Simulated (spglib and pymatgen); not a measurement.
Input:

```xyz
40
Lattice="6.3627 0.0000 0.0000 -3.0538 5.9628 0.0000 -0.1197 -3.2733 13.0061" Properties=species:S:1:pos:R:3 pbc="T T T"
K      2.9370     0.2140     4.5326
K      0.2522     2.4755     8.4735
K      0.3487    -1.2253    11.0500
K      2.8406     3.9148     1.9561
Te    -0.0598    -1.6367     6.5031
Te     3.1814     0.0000     0.0000
H     -1.3443     2.8034     5.5809
H      4.5335    -0.1139     7.4252
H      1.3456     0.5190     1.5959
H      1.8436     2.1705    11.4103
H     -0.1654     3.6380     0.8740
H      3.3546    -0.9485    12.1321
H      1.6016    -0.4605     7.8999
H      1.5877     3.1500     5.1062
H     -0.1567    -0.0284     4.6263
H      3.3459     2.7179     8.3798
H      4.5700     1.1286     1.7467
H     -1.3808     1.5609    11.2594
S     -0.0501     2.3449     3.2684
S      3.2394     0.3446     9.7377
O     -1.4584     3.3015     6.4354
O      4.6476    -0.6120     6.5707
O      0.2326    -0.9483     4.6848
O      2.9567     3.6378     8.3213
O      0.9112    -0.1158     7.2574
O      2.2781     2.8053     5.7487
O      1.1248     1.5253     2.8405
O      2.0645     1.1642    10.1656
O      2.7255    -0.9238     9.1602
O      0.4638     3.6133     3.8459
O     -0.8451     1.5949     4.2959
O      4.0343     1.0946     8.7102
O      4.0761     0.2577     1.7337
O     -0.8869     2.4318    11.2724
O      1.4759    -0.2058     0.9078
O      1.7133     2.8953    12.0983
O      0.4117     4.0278     0.1522
O      2.7776    -1.3382    12.8540
O     -0.9401     2.6339     2.0940
O      4.1293     0.0556    10.9121
```

### Question
Reduce this cell to its standard setting and name the space group.

### Answer
Triclinic, point group -1, Pearson symbol aP40; the primitive cell holds 40 atoms. Sites, in one of the equivalent choices of origin:

Space group P-1 (No. 2); a = 6.363 Å, b = 6.699 Å, c = 13.412 Å, α = 102.31°, β = 90.51°, γ = 117.12°

```
atom  site  symmetry       x       y       z
----  ----  --------  ------  ------  ------
K       2i         1  0.5772  0.2272  0.3485
K       2i         1  0.1960  0.2609  0.8496
Te      1b        -1  0.0000  0.0000  0.5000
Te      1d        -1  0.5000  0.0000  0.0000
H       2i         1  0.1355  0.7057  0.4291
H       2i         1  0.2879  0.1544  0.1227
H       2i         1  0.2858  0.6470  0.0672
H       2i         1  0.3861  0.2562  0.6074
H       2i         1  0.0735  0.1905  0.3557
H       2i         1  0.8470  0.2630  0.1343
S       2i         1  0.2518  0.5312  0.2513
O       2i         1  0.1762  0.8253  0.4948
O       2i         1  0.0619  0.0387  0.3602
O       2i         1  0.2914  0.2869  0.5580
O       2i         1  0.3612  0.3757  0.2184
O       2i         1  0.5528  0.2317  0.7043
O       2i         1  0.0888  0.4488  0.3303
O       2i         1  0.6990  0.1164  0.1333
O       2i         1  0.2351  0.0038  0.0698
O       2i         1  0.3922  0.6819  0.0117
O       2i         1  0.1097  0.5301  0.1610
```

Coordinates from mp-1211923 of the Materials Project (computed, not measured). (spglib and pymatgen; tolerance 0.01 Å.)
